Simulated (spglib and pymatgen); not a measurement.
VIr3 in P6₃/mmc

Space group P6₃/mmc (No. 194); a = b = 5.434 Å, c = 4.334 Å, α = β = 90.00°, γ = 120.00°

```tsv
atom	site	symmetry	x	y	z
V	2d	-6m2	0.6667	0.3333	0.2500
Ir	6h	mm2	0.1674	0.3348	0.2500
```

List all atoms of the conventional cell.

8 atoms, in fractional coordinates:

```
atom       x       y       z
----  ------  ------  ------
V     0.3333  0.6667  0.7500
V     0.6667  0.3333  0.2500
Ir    0.1674  0.3348  0.2500
Ir    0.1674  0.8326  0.2500
Ir    0.3348  0.1674  0.7500
Ir    0.6652  0.8326  0.2500
Ir    0.8326  0.1674  0.7500
Ir    0.8326  0.6652  0.7500
```

The structure is the DFT-relaxed one (GGA, GGA+U or r2SCAN) of Materials Project entry mp-865496. Analysis: spglib and pymatgen, 0.01 Å.
